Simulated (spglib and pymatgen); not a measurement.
GaNi4Ge3: one structure

Given:

```
GaNi4Ge3
1.0
    5.81445    -1.90968     0.00000
    5.81445     1.90968     0.00000
   -0.89356     0.00000     4.80724
Ga Ni Ge
1 4 3
Direct
  0.42930   0.42930   0.71340
  0.00170   0.00170   0.00140
  0.20340   0.20340   0.33040
  0.79500   0.79500   0.66840
  0.00100   0.00100   0.49920
  0.56850   0.56850   0.28730
  0.18590   0.18590   0.82230
  0.81520   0.81520   0.17760
```

Problem. Reduce this cell to its standard setting and name the space group.

Solution. Monoclinic, point group m, Pearson symbol mS16; the primitive cell holds 8 atoms. Sites, in one of the equivalent choices of origin:

Space group Cm (No. 8); a = 11.629 Å, b = 3.819 Å, c = 4.890 Å, α = γ = 90.00°, β = 100.53°

```
atom  site  symmetry       x       y       z
----  ----  --------  ------  ------  ------
Ga      2a         m  0.4293  0.0000  0.7134
Ni      2a         m  0.0017  0.0000  0.0014
Ni      2a         m  0.2034  0.0000  0.3304
Ni      2a         m  0.2950  0.5000  0.6684
Ni      2a         m  0.0010  0.0000  0.4992
Ge      2a         m  0.0685  0.5000  0.2873
Ge      2a         m  0.1859  0.0000  0.8223
Ge      2a         m  0.3152  0.5000  0.1776
```

The structure is the DFT-relaxed one (GGA, GGA+U or r2SCAN) of Materials Project entry mp-1224925. Analysis: spglib and pymatgen, 0.01 Å.
